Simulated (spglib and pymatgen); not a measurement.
Space group I4/mmm (No. 139); a = b = 3.512 Å, c = 10.434 Å, α = β = γ = 90.00°

| atom | site | symmetry | x | y | z |
|---|---|---|---|---|---|
| Er | 2a | 4/mmm | 0.0000 | 0.0000 | 0.0000 |
| Ni | 4d | -4m2 | 0.0000 | 0.5000 | 0.2500 |
| B | 4e | 4mm | 0.0000 | 0.0000 | 0.3572 |
| C | 2b | 4/mmm | 0.0000 | 0.0000 | 0.5000 |

Question: What layers does a cut along (100) meet, and what is the surface unit cell?

Answer: Surface mesh 3.512 Å × 10.434 Å, angle 90.0°, area 36.65 Å². The stacking repeats (up to a lateral shift) every 1.756 Å. Layers (atoms within 0.1 Å grouped), per mesh:

```json
[
 {"layer": "1", "height (Å)": "0.00", "atoms": "B2 C Er Ni2", "gap to next (Å)": "1.76"}
]
```

Structure: Materials Project mp-6098, relaxed with DFT. Worked out with spglib and pymatgen to 0.01 Å.
